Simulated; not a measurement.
Functionals side by side, with their cost (level): Ga2S3 (P1, 10 atoms in the cell)

Cell: a = 6.4766 Å, b = 6.4766 Å, c = 7.0534 Å, α = 116.54°, β = 116.54°, γ = 59.78°.

Program: an electronic-structure code, default PAW files made with PBE; each row names its functional.

Base settings: basis.ecutwfc = 420 eV; kpoints.mp_grid.grid = 2 2 2; kpoints.mp_grid.shift = 0.5 0.5 0.5; hamiltonian.xc = pbe0; hamiltonian.pseudopotentials = {kind: paw} (the program's default PAW files); scf.occupations.method = fixed.

Differences are taken from PBE0, a reference of convenience: it is no measurement, and no ranking of the functionals follows.

Core times come from one kind of shared machine and are given to one figure; runs under 30 s give none.

The starting cell comes from a database of computed structures (which also holds hypothetical and non-ambient phases and stackings), without a prior relaxation at this level. Its atoms were displaced at random from the sites of space group no. 9. In the base run, forces exceed 1 eV/Å. The program's pressure includes its estimate of the finite-basis (Pulay) stress. The shifted mesh does not hold Γ, so a gap read on it misses any band edge there.

```tsv
level	gap on the mesh less reference (eV)	pressure less reference (GPa)	largest difference in the force on any atom (eV/Å)	core time / reference (rough)
PBEsol	-1.902	-0.71	0.220	–
HSE06	-0.727	0.20	0.016	0.8
PBE0	0.000	0.00	0.000	1
```

Keys are those of the program.
